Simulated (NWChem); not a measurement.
```csv
,SMILES,formula,geometry optimised at
A,O=C1C[C@H](F)[C@@H]1F,C4H4F2O,PBE0/def2-SVP
B,[SiH]1(C)OC(O1)=O,C2H4O3Si,B3LYP/6-31G* (spherical d)
C,O=C1C[Si@H](O)O1,C2H4O3Si,B3LYP/6-31G* (spherical d)
D,C[C@@]1(F)C=C(F)O1,C4H4F2O,PBE0/def2-SVP
```

Task: Rank by dipole moment, lowest first, as NWChem gives it at TPSSh/def2-SVP. Flexible species stand in one conformer each, which need not be the lowest.

Result: D (2.11 D), C (3.47 D), A (3.76 D), B (5.25 D)
